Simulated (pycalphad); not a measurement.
All values are pycalphad results on the COST 507 light-alloy database (1999) (1 atm), not direct measurements. These are 1990s assessments: newer ones move some temperatures and phases. Diffusion is slow at the low end, where real alloys seldom reach equilibrium.

Molar enthalpy of Ti-3.314Mn (wt.%) in equilibrium (SER reference):

```tsv
T (K)	H (kJ/mol)	phases
2150	79.04	liquid
2050	74.40	liquid
2000	72.08	liquid
1950	69.77	liquid
1850	52.20	bcc
1800	50.38	bcc
1750	48.59	bcc
1650	45.13	bcc
1550	41.78	bcc
1450	38.55	bcc
1350	35.41	bcc
1250	32.36	bcc
1150	29.37	bcc
1050	24.49	bcc + hcp
950	19.93	hcp + bcc
850	16.34	hcp + bcc
750	12.51	hcp + ALPHA_TIMN
650	9.44	hcp + ALPHA_TIMN
550	6.50	hcp + ALPHA_TIMN
```

Cooling from 1950 K to 1850 K, across the freezing range, releases 17.6 kJ/mol, or 366 J/g. The slope is 46 J/(mol K) in the liquid and 36 J/(mol K) just below the solidus, where it includes any heat of precipitation. Liquidus 1904 K, solidus 1857 K. Changes were sought between steps of 50 K, so a narrower field can be missed.

Database names, with the compositions (at.%) that they take in these runs: ALPHA_TIMN: Ti 50 Mn 50.
